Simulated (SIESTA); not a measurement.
A series of runs on BaC2S2N2 (C2/c, 14 atoms in the cell)

```
CELL_PARAMETERS angstrom
      5.29537    -3.35102     0.00000
      5.29537     3.35102     0.00000
     -0.30099     0.00000     8.58905
ATOMIC_POSITIONS crystal
  Ba 0.10127 0.89873 0.75000
  Ba 0.89873 0.10127 0.25000
  C  0.23642 0.51950 0.39497
  C  0.76358 0.48050 0.60503
  C  0.48050 0.76358 0.10503
  C  0.51950 0.23642 0.89497
  S  0.65803 0.74543 0.67242
  S  0.34197 0.25457 0.32758
  S  0.25457 0.34197 0.82758
  S  0.74543 0.65803 0.17242
  N  0.15692 0.71430 0.44318
  N  0.84308 0.28570 0.55682
  N  0.28570 0.84308 0.05682
  N  0.71430 0.15692 0.94318
```

Base run A: GGA PBEsol, numerical atomic orbitals DZP, PseudoDojo PBEsol standard norm-conserving potentials (rewritten from UPF to PSML) in SIESTA, self-consistent single point.

Its settings: XC.functional = GGA; XC.authors = PBEsol; potentials = PseudoDojo PBEsol standard; PAO.BasisSize = DZP; PAO.EnergyShift = 0.01 Ry; MeshCutoff = 300 Ry; kgrid.MonkhorstPack = 3 3 2; OccupationFunction = FD; ElectronicTemperature = 10 K; MaxSCFIterations = 150; SCF.Mixer.Method = Pulay; SCF.Mixer.Weight = 0.2; SCF.Mixer.History = 6; SCF.DM.Tolerance = 1.0E-05.

The starting cell comes from a database of computed structures (which also holds hypothetical and non-ambient phases and stackings), without a prior relaxation at this level. Its lattice was rescaled by a random factor within 2.5 % of one. Values carry the incompleteness of an atom-centred basis. The basis of the alkali or alkaline-earth atoms may lack their empty d shell, which can raise the gap. In the base run, with a pressure of about 5 GPa the cell is away from its equilibrium volume at this level. In the base run, forces exceed 1 eV/Å.

Run A gave: pressure (GPa) 4.67; largest force (eV/Å) 4.415; gap on the mesh (eV) 4.732.

Runs:
- B: XC.functional: GGA → LDA; XC.authors: PBEsol → PW92; pseudopotentials: PseudoDojo PBEsol standard → PseudoDojo LDA standard [LDA PW92]
- C: XC.authors: PBEsol → RPBE; pseudopotentials: PseudoDojo PBEsol standard → PseudoDojo PBE standard [GGA RPBE]
- D: XC.authors: PBEsol → revPBE; pseudopotentials: PseudoDojo PBEsol standard → PseudoDojo PBE standard [GGA revPBE]
- E: XC.authors: PBEsol → BLYP; pseudopotentials: PseudoDojo PBEsol standard → PseudoDojo PBE standard [GGA BLYP]
- F: XC.authors: PBEsol → WC; pseudopotentials: PseudoDojo PBEsol standard → PseudoDojo PBE standard [GGA WC]
- G: XC.functional: GGA → VDW; XC.authors: PBEsol → LMKLL; pseudopotentials: PseudoDojo PBEsol standard → PseudoDojo PBE standard [VDW LMKLL]
- H: XC.functional: GGA → VDW; XC.authors: PBEsol → BH; pseudopotentials: PseudoDojo PBEsol standard → PseudoDojo PBE standard [VDW BH]

Problem. What does run H change against A?

Solution. The pressure goes from 4.67 to 5.56 GPa, the largest force goes from 4.415 to 4.574 eV/Å and the gap on the mesh goes from 4.732 to 4.775 eV.

Problem. What does run E change against A?

Solution. The pressure goes from 4.67 to 8.43 GPa, the largest force goes from 4.415 to 4.456 eV/Å and the gap on the mesh goes from 4.732 to 4.765 eV.

Problem. What does run F change against A?

Solution. The pressure goes from 4.67 to 4.98 GPa, the largest force moves little (4.415 to 4.407 eV/Å) and the gap on the mesh goes from 4.732 to 4.750 eV.

```csv
run,pressure (GPa),largest force (eV/Å),gap on the mesh (eV)
A,4.67,4.415,4.732
B,2.25,3.925,4.627
C,8.01,3.957,4.860
D,7.59,3.980,4.851
E,8.43,4.456,4.765
F,4.98,4.407,4.750
G,7.75,4.457,4.707
H,5.56,4.574,4.775
```
